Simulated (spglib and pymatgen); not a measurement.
This cell was written in a non-standard basis with a shifted origin.

```
CELL_PARAMETERS angstrom
      0.29422    -1.72024    18.29377
     14.01626     0.00000     0.00000
      7.30235     0.00000    18.29377
ATOMIC_POSITIONS crystal
  Co 0.18512 0.66187 0.85203
  Co 0.18512 0.55227 0.42043
  Pd 0.18512 0.60707 0.13623
  Se 0.18512 0.93207 0.41733
  Se 0.18512 0.91937 0.68663
  Se 0.18512 0.62677 0.74193
  Se 0.18512 0.46207 0.25563
  Se 0.18512 0.71817 0.20983
  Se 0.18512 0.17777 0.37233
  Se 0.18512 0.03637 0.90013
  Se 0.18512 0.49597 0.06263
  Se 0.18512 0.75207 0.01683
  Se 0.18512 0.29477 0.58583
  Se 0.18512 0.28207 0.85513
  Se 0.18512 0.58737 0.53053
  Ta 0.18512 0.26697 0.73013
  Ta 0.18512 0.08027 0.28713
  Ta 0.18512 0.13387 0.98533
  Ta 0.18512 0.94717 0.54233
```

Q: Reduce this cell to its standard setting and name the space group.

A: Monoclinic, point group 2/m, Pearson symbol mS38; the primitive cell holds 19 atoms. Sites, in one of the equivalent choices of origin:

Space group C2/m (No. 12); a = 14.0163 Å, b = 3.4405 Å, c = 19.4869 Å, α = 90.00°, β = 110.15°, γ = 90.00°

```tsv
atom	site	symmetry	x	y	z
Ta	4i	m	0.1241	0.5000	0.1509
Ta	4i	m	0.2538	0.0000	0.5939
Co	4i	m	0.2294	0.0000	0.2842
Pd	2a	2/m	0.0000	0.0000	0.0000
Se	4i	m	0.0256	0.0000	0.8806
Se	4i	m	0.3746	0.0000	0.3943
Se	4i	m	0.1373	0.0000	0.4496
Se	4i	m	0.1932	0.0000	0.7639
Se	4i	m	0.1847	0.0000	0.0736
Se	4i	m	0.1061	0.5000	0.2811
```

The structure is the DFT-relaxed one (GGA, GGA+U or r2SCAN) of Materials Project entry mp-505133. (spglib and pymatgen; tolerance 0.01 Å.)
